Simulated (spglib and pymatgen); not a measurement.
BaYFe₄O₇: tetragonal, a = 6.3319 Å, b = 6.3319 Å, c = 9.3548 Å, α = 90.00°, β = 90.00°, γ = 90.00°.

Q: Give the spacings of the planes (1 0 -1) and (1 -1 2) and the angle between them.

A: d(1 0 -1) = 5.244 Å, d(1 -1 2) = 3.234 Å, angle between normals 88.0°; both lie in the zone [-1 -3 -1].

Q: Give the spacings of the planes (-1 3 -2) and (231) and the angle between them.

A: d(-1 3 -2) = 1.841 Å, d(231) = 1.726 Å, angle between normals 61.2°; both lie in the zone [3 -1 -3].

Q: Compute d for (0 2 -1) and (1 -1 2) and their interplanar angle.

A: d(0 2 -1) = 2.999 Å, d(1 -1 2) = 3.234 Å, angle between normals 134.9°; both lie in the zone [3 -1 -2].

The structure is the DFT-relaxed one (GGA, GGA+U or r2SCAN) of Materials Project entry mp-1105068. Worked out with spglib and pymatgen to 0.01 Å.
